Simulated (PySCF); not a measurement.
Gas-phase reaction: B₃O₃F₃ + 3 F₂O ⇌ 3 BF₃ + 2 O₃

Energies from PySCF (xtb for GFN2), thermal terms from the rigid-rotor harmonic-oscillator model, ideal gas at 1 bar. The comparison is the NASA 1993 polynomial table, which mixes measured and estimated data. After a fit of one offset per element over all species, the range-separated, M06-2X, PBE0/def2-QZVP and CCSD(T)/def2-TZVPP enthalpies, where run, lie to one side of the table for B₃O₃F₃ (-22 kJ/mol), O₃ (+19 kJ/mol): a fault of the table's entry, another state or a shared error of the levels is possible; this was not checked at source. † marks an energy on the PBE0/def2-TZVP geometry and frequencies; other levels use their own. MP2 freezes the core. 6-31G* has spherical d functions here. All species are closed-shell singlets. B3LYP is the form with VWN-RPA correlation. MP2 isn't extrapolated to the basis-set limit. Strong static correlation: O₃. The table's entry may be an old estimate for B₃O₃F₃, F₂O (not checked at source).

| level | ΔH°(298 K), kJ |
|---|---|
| table | -831.8 |
| B3LYP/6-31G* | -715.8 |
| GFN2-xTB | -322.8 |
| M06-2X/def2-TZVP† | [?] |
| MP2/def2-SVP† | -963.8 |
| PBE/def2-SVP | [?] |
| r2SCAN/def2-TZVP† | [?] |

What belongs in the gaps?


- M06-2X/def2-TZVP†, ΔH°(298 K), kJ: -714.5
- PBE/def2-SVP, ΔH°(298 K), kJ: -765.9
- r2SCAN/def2-TZVP†, ΔH°(298 K), kJ: -758.9
